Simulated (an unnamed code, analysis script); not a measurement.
# CrB2: how near to magnetism, part 2 of 2

Wanted: E(M), the field that holds each moment, and the spin susceptibility of CrB2.

unnamed code; PBE, PAW set soft_2.

So far. Step 7 (Total moment fixed at 0.344 μB): The energy is -23.6 meV from the state without spin, and the largest site carries 0.318 μB.

## (8) Total moment fixed at 0.861 μB

Level of this step: unnamed-code DFT, collinear, total moment fixed by two Fermi levels; PBE, PAW default (unnamed code).

Contents of input.yaml:

```yaml
crystal:
  lattice:
    - [2.97, 0.0, 0.0]
    - [-1.485, 2.5720954492, 0.0]
    - [0.0, 0.0, 3.07]
  atoms:
    - { symbol: Cr, position: [0.0, 0.0, 0.0], spin: 0.861 }
    - { symbol: B, position: [0.3333333333, 0.6666666667, 0.5] }
    - { symbol: B, position: [0.6666666667, 0.3333333333, 0.5] }
magnetization:
  spin_polarized: true
  initial_magnetization: 0.861
  spin_locking: { lock_magnetization: hard }
kpoints:
  mp_grid: { grid: [15, 15, 13] }
hamiltonian:
  xc: pbe
scf:
  occupations: { method: fermi_dirac, width: 0.05 }
  max_iter: 120
  convergence: { dr2_threshold: 1.0e-08 }
basis:
  ecutwfc: 420.0
```

The run is started by

```console
dft run input.yaml --threads 1 --pin off --max-ram 2560MiB --backend cpu --events-out ev --progress --plain --runs-dir out
```

Numbers of over 12 decimals in the logs are rounded to 6 here.

Output:

```text
[...]
Crystal: 3 atoms, lattice volume = 23.452 Å³
Basis set: ecut = 420 eV, 443 PW (Γ)
Bands: 15, of which v1, the nominal top of the filled ones, is band 10 counted from 1 (9 counted from 0)
Symmetry: 24 space group operations
[...]
k-points: 189 of 2925
[...]
Starting moments: Σ|m| = 0.861 μB on 1 of 3 sites
[...]
Absolute magnetization: 0.9043 μB (∫|ρ↑−ρ↓|, with the PAW one-centre terms)
[...]
Per-site moments (μB) at R_I (Å): [(0.806985, 0.949335), (-0.00546951, 0.707326), (-0.00546951, 0.707326)]
Free energy (F): -3690.590101 eV
[...]
Internal energy: -3690.574680 eV  (E = F + TS)
E sigma→0 (E₀):  -3690.582390 eV
Entropy (-TS):   -0.015421 eV (-5.140 meV/atom)
Fermi energy:    16.515006 (↑ 16.466055, ↓ 16.563958) eV
[...]
[key lines of the parts left out:]
SCF converged after 11 iterations
Magnetization: 0.8610 μB (10.4305 up, 9.5695 down)
```

Wall time 8.8 s (1 thread of Arm Neoverse V2, shared host); peak memory 0.37 GiB.

The energy is -68.9 meV from the state without spin, and the largest site carries 0.807 μB.

## (9) Total moment fixed at 1.55 μB

input.yaml, the sections that differ from step 8:

```yaml
crystal:
  lattice:
    - [2.97, 0.0, 0.0]
    - [-1.485, 2.5720954492, 0.0]
    - [0.0, 0.0, 3.07]
  atoms:
    - { symbol: Cr, position: [0.0, 0.0, 0.0], spin: 1.55 }
    - { symbol: B, position: [0.3333333333, 0.6666666667, 0.5] }
    - { symbol: B, position: [0.6666666667, 0.3333333333, 0.5] }
magnetization:
  spin_polarized: true
  initial_magnetization: 1.55
  spin_locking: { lock_magnetization: hard }
# kpoints, hamiltonian, scf, basis: as in step 8
```

Output:

```text
[...]
Crystal: 3 atoms, lattice volume = 23.452 Å³
Basis set: ecut = 420 eV, 443 PW (Γ)
Bands: 15, of which v1, the nominal top of the filled ones, is band 10 counted from 1 (9 counted from 0)
Symmetry: 24 space group operations
[...]
k-points: 189 of 2925
[...]
Starting moments: Σ|m| = 1.55 μB on 1 of 3 sites
[...]
Absolute magnetization: 1.6628 μB (∫|ρ↑−ρ↓|, with the PAW one-centre terms)
[...]
Per-site moments (μB) at R_I (Å): [(1.463513, 0.949335), (-0.016354, 0.707326), (-0.016354, 0.707326)]
Free energy (F): -3690.588516 eV
[...]
Internal energy: -3690.570944 eV  (E = F + TS)
E sigma→0 (E₀):  -3690.579730 eV
Entropy (-TS):   -0.017573 eV (-5.858 meV/atom)
Fermi energy:    16.420107 (↑ 16.481443, ↓ 16.358771) eV
[...]
[key lines of the parts left out:]
SCF converged after 11 iterations
Magnetization: 1.5500 μB (10.7750 up, 9.2250 down)
```

It took 8.5 s on 1 thread; peak memory 0.37 GiB.

The energy is -67.3 meV from the state without spin, and the largest site carries 1.46 μB.

5 more runs differ from these in the same keys alone and are tabled below.

## (10) No field, tight threshold

A field gives a second route to the same curve. A thousand tesla shift each spin by 58 meV, and the threshold is tightened so that small induced moments are resolved.

Contents of input.yaml:

```yaml
crystal:
  lattice:
    - [2.97, 0.0, 0.0]
    - [-1.485, 2.5720954492, 0.0]
    - [0.0, 0.0, 3.07]
  atoms:
    - { symbol: Cr, position: [0.0, 0.0, 0.0], spin: 1.13 }
    - { symbol: B, position: [0.3333333333, 0.6666666667, 0.5] }
    - { symbol: B, position: [0.6666666667, 0.3333333333, 0.5] }
magnetization:
  spin_polarized: true
kpoints:
  mp_grid: { grid: [15, 15, 13] }
hamiltonian:
  xc: pbe
scf:
  occupations: { method: fermi_dirac, width: 0.05 }
  max_iter: 120
  convergence: { dr2_threshold: 1.0e-10 }
basis:
  ecutwfc: 420.0
```

Output:

```text
[...]
Crystal: 3 atoms, lattice volume = 23.452 Å³
Basis set: ecut = 420 eV, 443 PW (Γ)
Bands: 15, of which v1, the nominal top of the filled ones, is band 10 counted from 1 (9 counted from 0)
Symmetry: 24 space group operations
[...]
k-points: 189 of 2925
[...]
Starting moments: Σ|m| = 1.13 μB on 1 of 3 sites
[...]
Magnetization: 1.1922 μB (10.5961 up, 9.4039 down)
Absolute magnetization: 1.2744 μB (∫|ρ↑−ρ↓|, with the PAW one-centre terms)
[...]
Per-site moments (μB) at R_I (Å): [(1.126817, 0.949335), (-0.011418, 0.707326), (-0.011418, 0.707326)]
Free energy (F): -3690.597596 eV
[...]
Internal energy: -3690.580076 eV  (E = F + TS)
E sigma→0 (E₀):  -3690.588836 eV
Entropy (-TS):   -0.017521 eV (-5.840 meV/atom)
Fermi energy:    16.475012 eV
[...]
[key lines of the parts left out:]
SCF converged after 14 iterations
```

Run time: 11 s. Hardware: 1 thread; peak memory 0.37 GiB.

The net moment is 1.19 μB a cell.

## (11) Field of 1500 T

Edit input.yaml of step 10 so:

```diff
@@ -11,2 +11,3 @@
   spin_polarized: true
+  magnetic_field: 1500.0
 kpoints:
```

Output:

```text
[...]
Crystal: 3 atoms, lattice volume = 23.452 Å³
Basis set: ecut = 420 eV, 443 PW (Γ)
Bands: 15, of which v1, the nominal top of the filled ones, is band 10 counted from 1 (9 counted from 0)
Symmetry: 24 space group operations
[...]
k-points: 189 of 2925
[...]
Starting moments: Σ|m| = 1.13 μB on 1 of 3 sites
[...]
Magnetization: 1.6595 μB (10.8297 up, 9.1703 down)
Absolute magnetization: 1.7758 μB (∫|ρ↑−ρ↓|, with the PAW one-centre terms)
[...]
Per-site moments (μB) at R_I (Å): [(1.562374, 0.949335), (-0.017082, 0.707326), (-0.017082, 0.707326)]
Free energy (F): -3690.724452 eV
[...]
Internal energy: -3690.706916 eV  (E = F + TS)
E sigma→0 (E₀):  -3690.715684 eV
Entropy (-TS):   -0.017536 eV (-5.845 meV/atom)
Fermi energy:    16.401125 eV
[...]
[key lines of the parts left out:]
SCF converged after 14 iterations
```

Run time: 9.5 s. Hardware: 1 thread; peak memory 0.36 GiB.

The net moment is 1.66 μB a cell.

2 more runs differ from these in the same keys alone and are tabled below.

## (12) E(M) and M(B)

Energy less the state without spin against total moment:

| total moment (μB/cell) | energy less the state without spin (meV/cell) |
| --- | --- |
| 0.000 | 0 |
| 0.172 | -7.23 |
| 0.344 | -23.6 |
| 0.517 | -41.9 |
| 0.689 | -57.7 |
| 0.861 | -68.9 |
| 1.033 | -74.8 |
| 1.205 | -76.4 |
| 1.378 | -74.3 |
| 1.550 | -67.3 |

The field that holds a moment is half the difference of the two Fermi levels over μB.

Table of field that holds the moment by total moment:

| total moment (μB/cell) | field that holds the moment (T) |
| --- | --- |
| 0.172 | -1327 |
| 0.344 | -1826 |
| 0.517 | -1766 |
| 0.689 | -1377 |
| 0.861 | -846 |
| 1.033 | -363 |
| 1.205 | 25.0 |
| 1.378 | 413 |
| 1.550 | 1060 |

Site moments:

| total (μB) | Cr no. 1 (μB) | B no. 2 (μB) | B no. 3 (μB) |
| --- | --- | --- | --- |
| 0.172 | 0.1587 | 0 | 0 |
| 0.344 | 0.3181 | -3.00e-4 | -3.00e-4 |
| 0.517 | 0.4793 | -0.0011 | -0.0011 |
| 0.689 | 0.6416 | -0.0028 | -0.0028 |
| 0.861 | 0.807 | -0.0055 | -0.0055 |
| 1.033 | 0.9732 | -0.0085 | -0.0085 |
| 1.205 | 1.139 | -0.0116 | -0.0116 |
| 1.378 | 1.304 | -0.0144 | -0.0144 |
| 1.55 | 1.464 | -0.0164 | -0.0164 |

Table of total moment by field:

| field (T) | total moment (μB/cell) |
| --- | --- |
| 0 | 1.19 |
| 300 | 1.34 |
| 600 | 1.44 |
| 1500 | 1.66 |

Three Landau terms miss the curve as a whole or at its small-moment end, and no Stoner analysis is made here.

## (13) What came out

- state of the free run: ferromagnetic
- net moment of the free run: 1.19 μB
- energy of the free run from the state without spin: -76.4 meV a cell
- lowest of the fixed moments tried: M = 1.205 μB, -76.4 meV
- dM/dB between 0 and 300 T: 0.479 μB a cell per 1000 T

**Reading.** At this level the system is magnetic: the free run keeps 1.13 μB on the largest site. No other order was typed. Among the fixed moments, E(M) falls 76.4 meV below the state without spin and is lowest near 1.205 μB on this grid. The field acts on spins alone. The 13 fixed-moment and field runs took 2 min of wall time, added up. Energies are free energies at a smearing of 0.05 eV, and with partly filled levels differences shift, at times strongly, as the smearing goes to zero.

[Logs and program files are shortened in this print: banners, set-up blocks, solver, clock and traceback lines can be left out without a mark of their own.]

[Logs are printed without paths, hosts, clocks, repeated set-up lines and the standing remarks that a program may print on its own settings, such as how far it seeks lower states.]

[Hosts, paths, dates, database ids (printed as entryN), source tags and the programs' standing remarks are cut or masked in the printed files.]
